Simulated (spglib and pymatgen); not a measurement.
Total pair distribution g(r) of the ideal crystal, all pairs weighted alike, broadened by a Gaussian of σ = 0.08 Å:

(r (Å), g(r)): (1.8, 0.00); (1.9, 0.02); (2.0, 0.38); (2.1, 1.44); (2.2, 1.82); (2.3, 1.72); (2.4, 1.52); (2.5, 1.00); (2.6, 0.62); (2.7, 0.69); (2.8, 0.82); (2.9, 1.14); (3.0, 1.97); (3.1, 2.22); (3.2, 1.46); (3.3, 1.18); (3.4, 1.12); (3.5, 0.79); (3.6, 0.64); (3.7, 0.80); (3.8, 0.69); (3.9, 0.30); (4.0, 0.48); (4.1, 1.06); (4.2, 1.00); (4.3, 0.58); (4.4, 0.51); (4.5, 0.98); (4.6, 1.23); (4.7, 1.19); (4.8, 1.36); (4.9, 1.57); (5.0, 1.49); (5.1, 1.32); (5.2, 1.36); (5.3, 1.25); (5.4, 0.72); (5.5, 0.49); (5.6, 0.35); (5.7, 0.31); (5.8, 0.54); (5.9, 0.69); (6.0, 0.88)

Q: To which candidate does the pair distribution belong?
A. BaNdInO4, P2₁/c (No. 14), a = 9.2368 Å, b = 6.1282 Å, c = 8.3685 Å, α = γ = 90.00°, β = 103.40°
B. BaNd2PtO5, P4/mbm (No. 127), a = b = 6.8315 Å, c = 6.0008 Å, α = β = γ = 90.00°
C. BaNd2PdO5, P4/mbm (No. 127), a = b = 6.8125 Å, c = 5.9830 Å, α = β = γ = 90.00°
D. BaInCo4O7, P6₃mc (No. 186), a = b = 6.2925 Å, c = 10.3107 Å, α = β = 90.00°, γ = 120.00°

A: A, BaNdInO4, P2₁/c (No. 14), a = 9.2368 Å, b = 6.1282 Å, c = 8.3685 Å, α = γ = 90.00°, β = 103.40°

Other candidates: BaNd2PdO5, DFT-relaxed, Materials Project mp-8514; BaNd2PtO5, DFT-relaxed, Materials Project mp-556525; BaInCo4O7, DFT-relaxed, Materials Project mp-22402.

Coordinates from mp-1192583 of the Materials Project (computed, not measured). Analysis: spglib and pymatgen, 0.01 Å.
